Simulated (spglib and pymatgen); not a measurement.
```cif
data_Cs8F24Na4Sc4
_chemical_formula_sum 'Cs8 Na4 Sc4 F24'
_space_group_name_H-M_alt 'Fm-3m'
_space_group_IT_number 225
_space_group_name_Hall '-F 4 2 3'
_cell_length_a 8.99290
_cell_length_b 8.99290
_cell_length_c 8.99290
_cell_angle_alpha 90.000
_cell_angle_beta 90.000
_cell_angle_gamma 90.000
loop_
_atom_site_label
_atom_site_type_symbol
_atom_site_symmetry_multiplicity
_atom_site_Wyckoff_symbol
_atom_site_fract_x
_atom_site_fract_y
_atom_site_fract_z
_atom_site_occupancy
Cs1 Cs 8 c 0.25000 0.25000 0.25000 1
Na1 Na 4 b 0.50000 0.50000 0.50000 1
Sc1 Sc 4 a 0.00000 0.00000 0.00000 1
F1 F 24 e 0.00000 0.00000 0.22856 1
```

Task: Which lines does a powder of this crystal give with Ag Kα radiation (λ = 0.560885 Å)?

Result: Simulated powder pattern, Ag Kα, λ = 0.560885 Å (kinematic, ideal powder, no thermal factors, no anomalous dispersion; the 30 strongest lines at most, above 1 %, up to 2θ = 30°):

```
2θ (°)  d (Å)  I/Imax (%)          hkl
------  -----  ----------  -----------
6.19    5.192         3.8        (111)
7.15    4.496          28        (200)
10.12   3.179         100        (220)
12.40   2.596          44        (222)
14.33   2.248          46        (400)
16.03   2.011          18        (420)
17.58   1.836          45        (422)
18.65   1.731         1.2  (511)+(333)
20.32   1.590          31        (440)
21.57   1.499          10  (442)+(600)
22.75   1.422          23        (620)
23.88   1.356          17        (622)
24.95   1.298          10        (444)
25.99   1.247         4.6        (640)
26.99   1.202          27        (642)
28.89   1.124         4.6        (800)
29.80   1.091         7.2  (820)+(644)
```

Structure: Materials Project mp-6204, relaxed with DFT. Worked out with spglib and pymatgen to 0.01 Å.
